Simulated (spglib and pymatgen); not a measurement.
Space group I4/mmm (No. 139); a = b = 4.0377 Å, c = 9.5563 Å, α = β = γ = 90.00°

```csv
atom,site,symmetry,x,y,z
Tb,2a,4/mmm,0.0000,0.0000,0.0000
P,4e,4mm,0.0000,0.0000,0.3740
Ru,4d,-4m2,0.0000,0.5000,0.2500
```

**Question.** List the spots of the zero-order Laue zone for the beam along [100].

**Answer.** one of each Friedel pair, out to 0.75 1/Å (kinematic intensities, thin crystal, no double diffraction; above 0.5 % of the strongest):

| hkl | g (1/Å) | d (Å) | I (%) |
|---|---|---|---|
| 002 | 0.209 | 4.778 | 7.3 |
| 011 | 0.269 | 3.719 | 3.1 |
| 0 1 -1 | 0.269 | 3.719 | 3.1 |
| 013 | 0.400 | 2.501 | 31 |
| 0 1 -3 | 0.400 | 2.501 | 31 |
| 004 | 0.419 | 2.389 | 36 |
| 020 | 0.495 | 2.019 | 100 |
| 022 | 0.538 | 1.860 | 2.9 |
| 0 2 -2 | 0.538 | 1.860 | 2.9 |
| 015 | 0.579 | 1.728 | 15 |
| 0 1 -5 | 0.579 | 1.728 | 15 |
| 006 | 0.628 | 1.593 | 1.8 |
| 024 | 0.648 | 1.542 | 19 |
| 0 2 -4 | 0.648 | 1.542 | 19 |
| 031 | 0.750 | 1.333 | 1.2 |
| 0 3 -1 | 0.750 | 1.333 | 1.2 |

Coordinates from mp-570554 of the Materials Project (computed, not measured). By spglib and pymatgen, symprec 0.01 Å.
